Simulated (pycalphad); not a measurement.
All values are pycalphad results on the COST 507 light-alloy database (1999) (1 atm), not direct measurements. These are 1990s assessments: newer ones move some temperatures and phases. Phase fractions are per mole of atoms.

### Question
Give the equilibrium state of Al-25.52Zn-0.42Sn (at.%) at 660 K.

### Answer
fcc, fraction 0.971, with 24.4 Zn, 0.01 Sn at.%; liquid, fraction 0.029, with 64.1 Zn, 14.1 Sn at.%.

### Question
Give the equilibrium state of Al-25.52Zn-0.42Sn (at.%) at 540 K.

### Answer
fcc, fraction 0.841, with 12.3 Zn, 0.01 Sn at.%; hcp (Zn), fraction 0.153, with 98.4 Zn, 0.12 Sn at.%; liquid, fraction 0.006, with 30.1 Zn, 66.2 Sn at.%.
